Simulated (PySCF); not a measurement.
Gas-phase reaction: SnHF3 + 2 SnH2 + 4 H ⇌ 3 SnH3F

Computed with PySCF (xtb for GFN2) and rigid-rotor harmonic-oscillator thermochemistry at 1 bar. † marks an energy on the PBE0/def2-TZVP geometry and frequencies; other levels use their own. MP2 and CCSD(T) freeze the core. Open shells (unrestricted): H (multiplicity 2); the rest are closed-shell singlets. GFN2 has no spin-polarisation term. B3LYP is the form with VWN-RPA correlation. Sn: scalar-relativistic def2 core potential, no spin-orbit coupling. SnHF3, SnH2, SnH3F: computed as isolated molecules; such fragments, hydroxides, amides, oligomers or adducts are transient or little studied in the gas. MP2 isn't extrapolated to the basis-set limit. CCSD(T) isn't extrapolated to the basis-set limit.

| level | ΔH°(298 K), kJ |
|---|---|
| B3LYP/def2-TZVP† | -1013 |
| BLYP/def2-TZVP† | -975 |
| CCSD(T)/def2-TZVPP† | [?] |
| GFN2-xTB | [?] |
| MP2/def2-SVP† | -963 |
| MP2/def2-TZVPP† | -990 |
| PBE/def2-SVP | [?] |
| PBE/def2-TZVP† | -982 |
| PBE0/def2-QZVP† | -1010 |
| PBE0/def2-SVP† | -999 |
| LDA/def2-TZVP† | [?] |

### Question
Fill in the missing entries.

### Answer

- CCSD(T)/def2-TZVPP†, ΔH°(298 K), kJ: -1038
- GFN2-xTB, ΔH°(298 K), kJ: -1003
- PBE/def2-SVP, ΔH°(298 K), kJ: -974
- LDA/def2-TZVP†, ΔH°(298 K), kJ: -1130
